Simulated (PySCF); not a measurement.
Gas-phase reaction: CH3GeH3 + 3 C3H4 (allene) = Ge(CH3)4 + 6 CH

Method: PySCF energies plus ideal-gas RRHO corrections (1 bar). † marks an energy on the PBE0/def2-TZVP geometry and frequencies; other levels use their own. 6-31G* has spherical d functions here. Open shells (unrestricted): CH (multiplicity 2); the rest are closed-shell singlets. Spin-orbit splitting is ignored; it lowers the true energy and changes the entropy of CH. B3LYP is the form with VWN-RPA correlation. Ge: all electrons, no relativistic terms. Warning, spin contamination: CH (B3LYP/def2-TZVP†, PBE/def2-TZVP†, PBE0/def2-SVP†, r2SCAN/def2-TZVP†, LDA/def2-TZVP†, ωB97M-V/def2-TZVP†).

```tsv
level	ΔH°(298 K), kJ
B3LYP/6-31G*	[?]
B3LYP/def2-TZVP†	[?]
PBE/def2-TZVP†	3056
PBE0/def2-SVP†	3004
r2SCAN/def2-TZVP†	2928
LDA/def2-TZVP†	3451
ωB97M-V/def2-TZVP†	[?]
```

Question: Fill in the missing entries.

Answer: 
- B3LYP/6-31G*, ΔH°(298 K), kJ: 2899
- B3LYP/def2-TZVP†, ΔH°(298 K), kJ: 2876
- ωB97M-V/def2-TZVP†, ΔH°(298 K), kJ: 2873
